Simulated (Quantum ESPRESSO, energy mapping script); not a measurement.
## CrGaO4: energy mapping under PBE+U (2 eV), QE, GBRV

Aim: the exchange couplings of CrGaO4 from the energies of a few collinear orders, and the ordering temperature that they give.

Program: Quantum ESPRESSO 7.5. Level of theory: PBE with U = 2 eV on Cr d, ortho-atomic projectors; plane waves, U on orthogonalised atomic orbitals unless named otherwise, collinear spin, no spin–orbit coupling. Results are calculated unless marked as measured.

## Step 1: Starting point

The structure is orthorhombic, space group Amm2 (No. 38). Conventional cell: a = 2.966 Å, b = 6.518 Å, c = 6.324 Å, α = 90.00°, β = 90.00°, γ = 90.00°. Nearest to Cr lie 6 O at 1.86 to 1.93 Å. Nearest to Ga lie 6 O at 1.97 to 2.02 Å. O has 1 Cr at 1.86 Å and 2 Ga at 1.97 Å nearest. Nearest to O lie 2 Cr at 1.93 Å and 1 Ga at 2.02 Å. O has 1 Cr at 1.87 Å and 2 Ga at 1.97 Å nearest. Farther neighbours and most contacts between anions are not listed.

The cell comes from a database of computed structures, and need not be the one that the compound takes in experiment.

The U corrects the self-interaction that lets semilocal functionals spread d and f electrons too far. Its value here is typed, not computed. These runs use Quantum ESPRESSO.

## Step 2: Run 1 (parallel; cell A, 12 atoms)

The parallel order is the zero of energy for this cell and mesh.

The potential files are GBRV's for PBE; pw.x takes the functional from them.

The input, pw.in:

```
&control
  calculation = 'scf'
  prefix = 'pw'
  outdir = './tmp/'
  pseudo_dir = './pseudo/'
  verbosity = 'low'
/
&system
  ibrav = 0
  nat = 12
  ntyp = 3
  ecutwfc = 45
  ecutrho = 360
  nbnd = 75
  occupations = 'smearing'
  smearing = 'fd'
  degauss = 0.00367493
  nspin = 2
  starting_magnetization(1) = 0.2143
/
&electrons
  conv_thr = 3.0e-08
  electron_maxstep = 120
  mixing_beta = 0.3
  mixing_mode = 'plain'
/
ATOMIC_SPECIES
  Cr 51.9961 Cr.upf
  Ga 69.7230 Ga.upf
  O 15.9990 O.upf
CELL_PARAMETERS angstrom
  2.96551976 3.25902651 -3.16175978
  2.96551976 -3.25902651 3.16175978
  -2.96551976 -3.25902651 -3.16175978
ATOMIC_POSITIONS crystal
  Cr 0.50158900 0.00000000 0.50158900
  Cr 0.00158900 0.50000000 0.50158900
  Ga 0.25142650 0.25000000 0.00142650
  Ga 0.75142650 0.75000000 0.00142650
  O 0.20689500 0.00000000 0.20689500
  O 0.70689500 0.50000000 0.20689500
  O 0.75256450 0.43932650 0.69189100
  O 0.25256450 0.93932650 0.69189100
  O 0.79710000 0.00000000 0.79710000
  O 0.29710000 0.50000000 0.79710000
  O 0.75256450 0.06067350 0.31323800
  O 0.25256450 0.56067350 0.31323800
K_POINTS automatic
  7 7 7 0 0 0
HUBBARD {ortho-atomic}
U Cr-3d 2
```

On the command line:

```console
$ OMP_NUM_THREADS=1 mpirun -n 4 pw.x -nk 4 -in pw.in > pw.out
```

The log of the run:

```text
Program PWSCF v.7.5 starts
[...]
unit-cell volume          =     824.8485 (a.u.)^3
     number of atoms/cell      =           12
[...]
number of electrons       =       114.00
     number of Kohn-Sham states=           75
     kinetic-energy cutoff     =      45.0000  Ry
     charge density cutoff     =     360.0000  Ry
     scf convergence threshold =      3.0E-08
[...]
Exchange-correlation= SLA  PW   PBE  PBE
[...]
Hubbard projectors: ortho-atomic
     Hubbard parameters of DFT+U (Dudarev formulation) in eV:
[...]
atomic species   magnetization
[...]
4 Sym. Ops. (no inversion) found
[...]
number of k points=    64  Fermi-Dirac smearing, width (Ry)=  0.0037
[...]
Number of occupied Hubbard levels =    6.8000
     Atomic wfc used for Hubbard projectors are orthogonalized
[...]
iteration #  1     ecut=    45.00 Ry     beta= 0.30
[...]
Number of occupied Hubbard levels =    5.8087
[...]
total energy              =   -1436.70663849 Ry
     estimated scf accuracy    <      13.30207371 Ry
     total magnetization       =     2.31 Bohr mag/cell
     absolute magnetization    =     5.02 Bohr mag/cell
     iteration #  2     ecut=    45.00 Ry     beta= 0.30
[...]
total energy              =   -1439.47152706 Ry
     estimated scf accuracy    <       2.37666481 Ry
     total magnetization       =     3.20 Bohr mag/cell
     absolute magnetization    =     5.95 Bohr mag/cell
     iteration #  3     ecut=    45.00 Ry     beta= 0.30
[...]
total energy              =   -1439.93234556 Ry
     estimated scf accuracy    <       2.69712863 Ry
     total magnetization       =     2.00 Bohr mag/cell
     absolute magnetization    =     3.46 Bohr mag/cell
     iteration #  4     ecut=    45.00 Ry     beta= 0.30
[...]
total energy              =   -1440.02035924 Ry
     estimated scf accuracy    <       0.26214506 Ry
     total magnetization       =     2.02 Bohr mag/cell
     absolute magnetization    =     4.79 Bohr mag/cell
     iteration #  5     ecut=    45.00 Ry     beta= 0.30
[...]
total energy              =   -1440.06845320 Ry
     estimated scf accuracy    <       0.23993858 Ry
     total magnetization       =     2.16 Bohr mag/cell
     absolute magnetization    =     5.73 Bohr mag/cell
     iteration #  6     ecut=    45.00 Ry     beta= 0.30
[...]
total energy              =   -1440.06632997 Ry
     estimated scf accuracy    <       0.04338230 Ry
     total magnetization       =     2.03 Bohr mag/cell
     absolute magnetization    =     5.49 Bohr mag/cell
     iteration #  7     ecut=    45.00 Ry     beta= 0.30
[...]
total energy              =   -1440.07428807 Ry
     estimated scf accuracy    <       0.06639534 Ry
     total magnetization       =     2.00 Bohr mag/cell
     absolute magnetization    =     4.89 Bohr mag/cell
     iteration #  8     ecut=    45.00 Ry     beta= 0.30
[...]
total energy              =   -1440.07666296 Ry
     estimated scf accuracy    <       0.00342383 Ry
     total magnetization       =     2.00 Bohr mag/cell
     absolute magnetization    =     5.13 Bohr mag/cell
     iteration #  9     ecut=    45.00 Ry     beta= 0.30
[...]
total energy              =   -1440.07732467 Ry
     estimated scf accuracy    <       0.00705126 Ry
     total magnetization       =     2.00 Bohr mag/cell
     absolute magnetization    =     5.26 Bohr mag/cell
     iteration # 10     ecut=    45.00 Ry     beta= 0.30
[...]
total energy              =   -1440.07741418 Ry
     estimated scf accuracy    <       0.00076955 Ry
     total magnetization       =     2.00 Bohr mag/cell
     absolute magnetization    =     5.18 Bohr mag/cell
[...]
total energy              =   -1440.07765964 Ry
[...]
iteration # 19     ecut=    45.00 Ry     beta= 0.30
[...]
total energy              =   -1440.07765985 Ry
     estimated scf accuracy    <       0.00000030 Ry
     total magnetization       =     2.00 Bohr mag/cell
     absolute magnetization    =     5.02 Bohr mag/cell
     iteration # 20     ecut=    45.00 Ry     beta= 0.30
[...]
total energy              =   -1440.07765996 Ry
     estimated scf accuracy    <       0.00000033 Ry
     total magnetization       =     2.00 Bohr mag/cell
     absolute magnetization    =     5.01 Bohr mag/cell
     iteration # 21     ecut=    45.00 Ry     beta= 0.30
[...]
total energy              =   -1440.07766009 Ry
     estimated scf accuracy    <       0.00000009 Ry
     total magnetization       =     2.00 Bohr mag/cell
     absolute magnetization    =     5.01 Bohr mag/cell
     iteration # 22     ecut=    45.00 Ry     beta= 0.30
[...]
total energy              =   -1440.07766013 Ry
     estimated scf accuracy    <       0.00000003 Ry
     total magnetization       =     2.00 Bohr mag/cell
     absolute magnetization    =     5.01 Bohr mag/cell
     iteration # 23     ecut=    45.00 Ry     beta= 0.30
[...]
Magnetic moment per site  (integrated on atomic sphere of radius R)
     atom   1 (R=0.142)  charge= 10.4040  magn=  1.3925
     atom   2 (R=0.142)  charge= 10.4040  magn=  1.3924
     atom   3 (R=0.150)  charge= 15.9885  magn=  0.0046
     atom   4 (R=0.150)  charge= 15.9885  magn=  0.0046
     atom   5 (R=0.142)  charge=  5.1518  magn= -0.1581
     atom   6 (R=0.142)  charge=  5.1518  magn= -0.1581
     atom   7 (R=0.142)  charge=  5.1248  magn= -0.1662
     atom   8 (R=0.142)  charge=  5.1248  magn= -0.1662
     atom   9 (R=0.142)  charge=  5.1535  magn= -0.1563
     atom  10 (R=0.142)  charge=  5.1534  magn= -0.1563
     atom  11 (R=0.142)  charge=  5.1248  magn= -0.1662
     atom  12 (R=0.142)  charge=  5.1248  magn= -0.1662
     End of self-consistent calculation
     =================== HUBBARD OCCUPATIONS ===================
     ------------------------ ATOM    1 ------------------------
     Tr[ns(  1)] (up, down, total) =   2.86698  1.12406  3.99104
     Atomic magnetic moment for atom   1 =   1.74292
     SPIN  1
     eigenvalues:
       0.411  0.444  0.464  0.568  0.981
     eigenvectors (columns):
      -0.000  0.997 -0.000  0.000 -0.080
      -0.000  0.000  0.000 -1.000 -0.000
      -0.000  0.000  1.000  0.000 -0.000
       0.000 -0.080  0.000  0.000 -0.997
       1.000  0.000  0.000 -0.000  0.000
     occupation matrix ns (before diag.):
       0.447 -0.000 -0.000  0.043  0.000
      -0.000  0.568 -0.000  0.000  0.000
      -0.000 -0.000  0.464  0.000  0.000
       0.043  0.000  0.000  0.978 -0.000
[...]
SPIN  2
     eigenvalues:
[...]
eigenvectors (columns):
[...]
occupation matrix ns (before diag.):
[...]
------------------------ ATOM    2 ------------------------
     Tr[ns(  2)] (up, down, total) =   2.86695  1.12405  3.99100
     Atomic magnetic moment for atom   2 =   1.74290
     SPIN  1
     eigenvalues:
[...]
eigenvectors (columns):
[...]
occupation matrix ns (before diag.):
[...]
SPIN  2
     eigenvalues:
[...]
eigenvectors (columns):
[...]
occupation matrix ns (before diag.):
       0.336 -0.000 -0.000 -0.015  0.000
      -0.000  0.173 -0.000  0.000  0.000
      -0.000 -0.000  0.200  0.000  0.000
      -0.015  0.000  0.000  0.092 -0.000
       0.000  0.000  0.000 -0.000  0.322
     Number of occupied Hubbard levels =    7.9820
     Number of k-points >= 100: set verbosity='high' to print the bands.
     the Fermi energy is     8.7088 ev
!    total energy              =   -1440.07766017 Ry
     estimated scf accuracy    <       0.00000001 Ry
     smearing contrib. (-TS)   =      -0.00143808 Ry
     internal energy E=F+TS    =   -1440.07622210 Ry
     The total energy is F=E-TS. E is the sum of the following terms:
     one-electron contribution =    -959.15917991 Ry
     hartree contribution      =     537.07945520 Ry
     xc contribution           =    -200.11118569 Ry
     ewald contribution        =    -818.15421346 Ry
     Hubbard energy            =       0.26890177 Ry
     total magnetization       =     2.00 Bohr mag/cell
     absolute magnetization    =     5.01 Bohr mag/cell
     convergence has been achieved in  23 iterations
=------------------------------------------------------------------------------=
   JOB DONE.
=------------------------------------------------------------------------------=
```

The job ended after 9.5 min (4 MPI ranks of Arm Neoverse V1, shared host; peak memory 1.5 GiB; 38 min of CPU time).

Spin moment in the sphere by atom:

| atom | spin moment in the sphere (μB) |
| --- | --- |
| Cr1 | 1.39 |
| Cr2 | 1.39 |
| Ga3 | 0.00 |
| Ga4 | 0.00 |
| O5 | -0.16 |
| O6 | -0.16 |
| O7 | -0.17 |
| O8 | -0.17 |
| O9 | -0.16 |
| O10 | -0.16 |
| O11 | -0.17 |
| O12 | -0.17 |

The run ends ferromagnetic.

## Step 3: Order 2: compensated +−, cell A of 12 atoms

This order reverses 2 of the 2 neighbours at 2.97 Å and 4 of the 4 neighbours at 4.54 Å, counted for an average magnetic atom.

pw.in, as its differences from that of step 2:

```diff
@@ -10,6 +10,6 @@
   nat = 12
-  ntyp = 3
+  ntyp = 4
   ecutwfc = 45
   ecutrho = 360
-  nbnd = 75
+  nbnd = 72
   occupations = 'smearing'
@@ -19,2 +19,3 @@
   starting_magnetization(1) = 0.2143
+  starting_magnetization(2) = -0.2143
 /
@@ -27,3 +28,4 @@
 ATOMIC_SPECIES
-  Cr 51.9961 Cr.upf
+  Cr1 51.9961 Cr.upf
+  Cr2 51.9961 Cr.upf
   Ga 69.7230 Ga.upf
@@ -35,4 +37,4 @@
 ATOMIC_POSITIONS crystal
-  Cr 0.50158900 0.00000000 0.50158900
-  Cr 0.00158900 0.50000000 0.50158900
+  Cr1 0.50158900 0.00000000 0.50158900
+  Cr2 0.00158900 0.50000000 0.50158900
   Ga 0.25142650 0.25000000 0.00142650
@@ -50,2 +52,3 @@
 HUBBARD {ortho-atomic}
-U Cr-3d 2
+U Cr1-3d 2
+U Cr2-3d 2
```

The log of the run:

```text
[banner, memory and clock lines left out]
Program PWSCF v.7.5 starts
[...]
unit-cell volume          =     824.8485 (a.u.)^3
     number of atoms/cell      =           12
[...]
number of electrons       =       114.00
     number of Kohn-Sham states=           72
     kinetic-energy cutoff     =      45.0000  Ry
     charge density cutoff     =     360.0000  Ry
     scf convergence threshold =      3.0E-08
[...]
Exchange-correlation= SLA  PW   PBE  PBE
[...]
Hubbard projectors: ortho-atomic
     Hubbard parameters of DFT+U (Dudarev formulation) in eV:
[...]
atomic species   magnetization
[...]
4 Sym. Ops. (no inversion) found
[...]
number of k points=    64  Fermi-Dirac smearing, width (Ry)=  0.0037
[...]
Number of occupied Hubbard levels =    6.8000
     Atomic wfc used for Hubbard projectors are orthogonalized
[...]
iteration #  1     ecut=    45.00 Ry     beta= 0.30
[...]
Number of occupied Hubbard levels =    5.8084
[...]
total energy              =   -1436.76706700 Ry
     estimated scf accuracy    <      13.12710484 Ry
     total magnetization       =    -0.00 Bohr mag/cell
     absolute magnetization    =     4.13 Bohr mag/cell
     iteration #  2     ecut=    45.00 Ry     beta= 0.30
[...]
total energy              =   -1439.45981439 Ry
     estimated scf accuracy    <       2.33812850 Ry
     total magnetization       =    -0.00 Bohr mag/cell
     absolute magnetization    =     5.10 Bohr mag/cell
     iteration #  3     ecut=    45.00 Ry     beta= 0.30
[...]
total energy              =   -1439.92354309 Ry
     estimated scf accuracy    <       2.74069591 Ry
     total magnetization       =     0.00 Bohr mag/cell
     absolute magnetization    =     3.13 Bohr mag/cell
[...]
total energy              =   -1440.06882344 Ry
[...]
iteration # 20     ecut=    45.00 Ry     beta= 0.30
[...]
total energy              =   -1440.06882348 Ry
     estimated scf accuracy    <       0.00000019 Ry
     total magnetization       =    -0.00 Bohr mag/cell
     absolute magnetization    =     3.37 Bohr mag/cell
     iteration # 21     ecut=    45.00 Ry     beta= 0.30
[...]
Magnetic moment per site  (integrated on atomic sphere of radius R)
     atom   1 (R=0.142)  charge= 10.3874  magn=  1.1344
     atom   2 (R=0.142)  charge= 10.3874  magn= -1.1343
     atom   3 (R=0.150)  charge= 15.9876  magn=  0.0000
[...]
atom  11 (R=0.142)  charge=  5.1284  magn= -0.0000
     atom  12 (R=0.142)  charge=  5.1284  magn= -0.0000
     End of self-consistent calculation
     =================== HUBBARD OCCUPATIONS ===================
     ------------------------ ATOM    1 ------------------------
     Tr[ns(  1)] (up, down, total) =   2.69648  1.28302  3.97950
     Atomic magnetic moment for atom   1 =   1.41346
     SPIN  1
     eigenvalues:
       0.412  0.430  0.431  0.436  0.987
     eigenvectors (columns):
      -0.000 -0.000  0.997 -0.000  0.078
      -0.000 -1.000 -0.000 -0.000  0.000
[...]
occupation matrix ns (before diag.):
[...]
SPIN  2
     eigenvalues:
[...]
eigenvectors (columns):
[...]
occupation matrix ns (before diag.):
[...]
------------------------ ATOM    2 ------------------------
     Tr[ns(  2)] (up, down, total) =   1.28303  2.69645  3.97948
     Atomic magnetic moment for atom   2 =  -1.41342
     SPIN  1
     eigenvalues:
[...]
eigenvectors (columns):
[...]
occupation matrix ns (before diag.):
[...]
SPIN  2
     eigenvalues:
[...]
eigenvectors (columns):
[...]
occupation matrix ns (before diag.):
[...]
0.043  0.000  0.000  0.984 -0.000
       0.000  0.000  0.000 -0.000  0.412
     Number of occupied Hubbard levels =    7.9590
     Number of k-points >= 100: set verbosity='high' to print the bands.
     the Fermi energy is     8.8516 ev
!    total energy              =   -1440.06882352 Ry
     estimated scf accuracy    <       0.00000001 Ry
     smearing contrib. (-TS)   =      -0.00047052 Ry
     internal energy E=F+TS    =   -1440.06835301 Ry
     The total energy is F=E-TS. E is the sum of the following terms:
     one-electron contribution =    -958.87942373 Ry
     hartree contribution      =     536.72274705 Ry
     xc contribution           =    -200.03630884 Ry
     ewald contribution        =    -818.15421346 Ry
     Hubbard energy            =       0.27884597 Ry
     total magnetization       =     0.00 Bohr mag/cell
     absolute magnetization    =     3.36 Bohr mag/cell
     convergence has been achieved in  21 iterations
```

The job ended after 8.5 min (4 MPI ranks; peak memory 1.4 GiB).

Spin moment in the sphere by atom:

| atom | spin moment in the sphere (μB) |
| --- | --- |
| Cr1 | 1.13 |
| Cr2 | -1.13 |
| Ga3 | 0.00 |
| Ga4 | 0.00 |
| O5 | -0.08 |
| O6 | 0.08 |
| O7 | 0.00 |
| O8 | 0.00 |
| O9 | -0.07 |
| O10 | 0.07 |
| O11 | 0.00 |
| O12 | 0.00 |

The run ends antiferromagnetic, 56.82 meV a magnetic atom above the parallel order of its cell, a difference that unlike orbital or electronic states can set, not exchange alone (energies taken at zero occupation width, not the printed F).

## Step 4: Run 3 (parallel; cell B, 12 atoms)

The parallel order again, as the reference for this cell.

This run holds the same structure in another cell (a 5.423 → 2.966 Å, b 5.423 → 6.324 Å, c 5.423 → 6.518 Å, α 106.1 → 90.0°, β 108.7 → 90.0°, γ 113.7 → 90.0°).

The input, pw.in:

```
&control
  calculation = 'scf'
  prefix = 'pw'
  outdir = './tmp/'
  pseudo_dir = './pseudo/'
  verbosity = 'low'
/
&system
  ibrav = 0
  nat = 12
  ntyp = 3
  ecutwfc = 45
  ecutrho = 360
  nbnd = 75
  occupations = 'smearing'
  smearing = 'fd'
  degauss = 0.00367493
  nspin = 2
  starting_magnetization(1) = 0.2143
/
&electrons
  conv_thr = 3.0e-08
  electron_maxstep = 120
  mixing_beta = 0.3
  mixing_mode = 'plain'
/
ATOMIC_SPECIES
  Cr 51.9961 Cr.upf
  Ga 69.7230 Ga.upf
  O 15.9990 O.upf
CELL_PARAMETERS angstrom
  -2.96551976 0.00000000 0.00000000
  0.00000000 0.00000000 6.32351956
  0.00000000 6.51805302 0.00000000
ATOMIC_POSITIONS crystal
  Cr 0.00000000 0.49841100 0.00000000
  Cr 0.00000000 0.99841100 0.50000000
  Ga 0.50000000 0.99857350 0.00000000
  Ga 0.50000000 0.49857350 0.50000000
  O 0.00000000 0.79310500 0.00000000
  O 0.00000000 0.29310500 0.50000000
  O 0.50000000 0.49743550 0.81067350
  O 0.50000000 0.99743550 0.31067350
  O 0.00000000 0.20290000 0.00000000
  O 0.00000000 0.70290000 0.50000000
  O 0.50000000 0.49743550 0.18932650
  O 0.50000000 0.99743550 0.68932650
K_POINTS automatic
  9 5 5 0 0 0
HUBBARD {ortho-atomic}
U Cr-3d 2
```

The log of the run:

```text
[banner, memory and clock lines left out]
Program PWSCF v.7.5 starts
[...]
unit-cell volume          =     824.8485 (a.u.)^3
     number of atoms/cell      =           12
[...]
number of electrons       =       114.00
     number of Kohn-Sham states=           75
     kinetic-energy cutoff     =      45.0000  Ry
     charge density cutoff     =     360.0000  Ry
[...]
The total energy is F=E-TS. E is the sum of the following terms:
     one-electron contribution =    -959.15761142 Ry
     hartree contribution      =     537.07780179 Ry
     xc contribution           =    -200.11113326 Ry
     ewald contribution        =    -818.15421346 Ry
     Hubbard energy            =       0.26889408 Ry
     total magnetization       =     2.00 Bohr mag/cell
     absolute magnetization    =     5.01 Bohr mag/cell
     convergence has been achieved in  24 iterations
[key lines of the parts left out:]
!    total energy              =   -1440.07768692 Ry
the Fermi energy is     8.7029 ev
```

Wall time 6.8 min (4 MPI ranks); peak memory 1.2 GiB.

The run ends ferromagnetic. For each magnetic atom its energy differs from the parallel run of the first cell by -0.23 meV, an error that one common reference would have brought in.

[end of part 1 of 2]

[Logs and program files are shortened in this print: banners, set-up blocks, solver, clock and traceback lines can be left out without a mark of their own.]

[Logs are printed without paths, hosts, clocks, repeated set-up lines and the standing remarks that a program may print on its own settings, such as how far it seeks lower states.]

[Hosts, paths, dates, database ids (printed as entryN), source tags and the programs' standing remarks are cut or masked in the printed files.]

[Where a cell is said to come from a database of computed structures, the database is the Materials Project.]
